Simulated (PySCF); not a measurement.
Gas-phase reaction: In(CH₃)₃ + C₅H₈ (cyclic) ⇌ InH + 4 C₂H₄

Method: PySCF energies plus ideal-gas RRHO corrections (1 bar). † marks an energy on the PBE0/def2-TZVP geometry and frequencies; other levels use their own. CCSD(T) freezes the core. All species are closed-shell singlets. In: scalar-relativistic def2 core potential, no spin-orbit coupling. InH: computed as isolated molecules; such fragments, hydroxides, amides, oligomers or adducts are transient or little studied in the gas. CCSD(T) isn't extrapolated to the basis-set limit.

```tsv
level	ΔH°(298 K), kJ
CCSD(T)/def2-SVP†	282
HF/def2-TZVP†	?
M06-2X/def2-TZVP†	?
PBE/def2-SVP	318
LDA/def2-TZVP†	?
ωB97M-V/def2-TZVP†	317
```

Q: Complete the blanks.

A: 
- HF/def2-TZVP†, ΔH°(298 K), kJ: 188
- M06-2X/def2-TZVP†, ΔH°(298 K), kJ: 315
- LDA/def2-TZVP†, ΔH°(298 K), kJ: 445
